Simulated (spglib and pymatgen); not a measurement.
Space group R-3m, hexagonal axes (No. 166); a = b = 3.9917 Å, c = 22.4901 Å, α = β = 90.00°, γ = 120.00°

| atom | site | symmetry | x | y | z |
|---|---|---|---|---|---|
| Ho | 3a | -3m | 0.0000 | 0.0000 | 0.0000 |
| Tl | 3b | -3m | 0.0000 | 0.0000 | 0.5000 |
| S | 6c | 3m | 0.0000 | 0.0000 | 0.2677 |

Problem. List all atoms of the conventional cell.

Solution. 12 atoms, in fractional coordinates:

```json
[
 {"atom": "Ho", "x": "0.0000", "y": "0.0000", "z": "0.0000"},
 {"atom": "Ho", "x": "0.3333", "y": "0.6667", "z": "0.6667"},
 {"atom": "Ho", "x": "0.6667", "y": "0.3333", "z": "0.3333"},
 {"atom": "Tl", "x": "0.0000", "y": "0.0000", "z": "0.5000"},
 {"atom": "Tl", "x": "0.3333", "y": "0.6667", "z": "0.1667"},
 {"atom": "Tl", "x": "0.6667", "y": "0.3333", "z": "0.8333"},
 {"atom": "S", "x": "0.0000", "y": "0.0000", "z": "0.2677"},
 {"atom": "S", "x": "0.0000", "y": "0.0000", "z": "0.7323"},
 {"atom": "S", "x": "0.3333", "y": "0.6667", "z": "0.3990"},
 {"atom": "S", "x": "0.3333", "y": "0.6667", "z": "0.9344"},
 {"atom": "S", "x": "0.6667", "y": "0.3333", "z": "0.0656"},
 {"atom": "S", "x": "0.6667", "y": "0.3333", "z": "0.6010"}
]
```

The structure is the DFT-relaxed one (GGA, GGA+U or r2SCAN) of Materials Project entry mp-1007665. (spglib and pymatgen; tolerance 0.01 Å.)
